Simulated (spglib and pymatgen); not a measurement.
**KRb2InCl6 structure problem**

An unreduced description of a crystal follows.

```yaml
crystal:
  lattice:
    - [1.97320, 5.58088, -5.11353]
    - [5.30282, -8.43609, 4.80503]
    - [-4.12686, 0.90976, -6.58250]
  atoms:
    - { symbol: Cl, position: [0.48450, 0.77174, 0.54535] }
    - { symbol: Cl, position: [0.48450, 0.23134, 0.46455] }
    - { symbol: Cl, position: [0.02490, 0.77174, 0.00495] }
    - { symbol: Cl, position: [0.48450, 0.23134, 0.00495] }
    - { symbol: Cl, position: [0.94410, 0.23134, 0.00495] }
    - { symbol: Cl, position: [0.48450, 0.77174, 0.00495] }
    - { symbol: In, position: [0.48450, 0.00154, 0.00495] }
    - { symbol: K, position: [0.48450, 0.50154, 0.00495] }
    - { symbol: Rb, position: [0.98450, 0.75154, 0.50495] }
    - { symbol: Rb, position: [0.98450, 0.25154, 0.50495] }
```

Question: Reduce this cell to its standard setting and name the space group.

Answer: Cubic, point group m-3m, Pearson symbol cF40; the primitive cell holds 10 atoms. Sites, in one of the equivalent choices of origin:

Space group Fm-3m (No. 225); a = b = c = 11.062 Å, α = β = γ = 90.00°

| atom | site | symmetry | x | y | z |
|---|---|---|---|---|---|
| K | 4b | m-3m | 0.5000 | 0.5000 | 0.5000 |
| Rb | 8c | -43m | 0.2500 | 0.2500 | 0.2500 |
| In | 4a | m-3m | 0.0000 | 0.0000 | 0.0000 |
| Cl | 24e | 4m.m | 0.0000 | 0.0000 | 0.2298 |

Structure: Materials Project mp-989529, relaxed with DFT. By spglib and pymatgen, symprec 0.01 Å.
